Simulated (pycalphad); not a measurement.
CALPHAD calculation (pycalphad, COST 507 light-alloy database (1999)), 1 atm. The database dates from 1999; later assessments differ in places, in temperatures and in the compounds included. Amounts are mole fractions of atoms.

Task: Give the equilibrium state of Al-33.3Sn (at.%) at 800 K.

Result: fcc, fraction 0.503, with 0.15 Sn at.%; liquid, fraction 0.497, with 66.9 Sn at.%.

Task: Give the equilibrium state of Al-33.3Sn (at.%) at 425 K.

Result: 
```
T = 425.00 K, P = 101325 Pa, N = 1 mol of atoms
G = -15885 J/mol, H = 3352 J/mol, S = 45.26 J/(mol K)  (SER reference)
chemical potentials (J/mol): Al -12621, Sn -22422
phase             fraction      x(Al)      x(Sn)
FCC_A1              0.6659     1.0000   4.31e-06
BCT_A5              0.3341     0.0034     0.9966
```

FCC_A1 is fcc; BCT_A5 is bct (Sn).
